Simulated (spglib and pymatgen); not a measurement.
**La4Sb3: a form to analyse**

This cell was written in a non-standard basis with a shifted origin.

```
La4Sb3
1.0
   -4.86026     4.86026     4.86026
    4.86026   -14.58078     4.86026
    9.72052     0.00000    -9.72052
La Sb
8 6
Direct
  0.96421   0.61745   0.07600
  0.30841   0.39885   0.49810
  0.10491   0.25815   0.07600
  0.30841   0.89885   0.49810
  0.10491   0.75815   0.71670
  0.60491   0.25815   0.57600
  0.60491   0.75815   0.71670
  0.96421   0.11745   0.57600
  0.37061   0.13315   0.21670
  0.24561   0.50815   0.09170
  0.37061   0.63315   0.84170
  0.62061   0.88315   0.21670
  0.24561   0.00815   0.84170
  0.62061   0.38315   0.09170
```

Find the space group, the conventional cell and the occupied Wyckoff positions.

Cubic, point group -43m, Pearson symbol cI28; the primitive cell holds 14 atoms. Sites, in one of the equivalent choices of origin:

Space group I-43d (No. 220); a = b = c = 9.721 Å, α = β = γ = 90.00°

```
atom  site  symmetry       x       y       z
----  ----  --------  ------  ------  ------
La     16c       .3.  0.0704  0.0704  0.0704
Sb     12a      -4..  0.0000  0.2500  0.3750
```

Coordinates from mp-1223 of the Materials Project (computed, not measured). (spglib and pymatgen; tolerance 0.01 Å.)
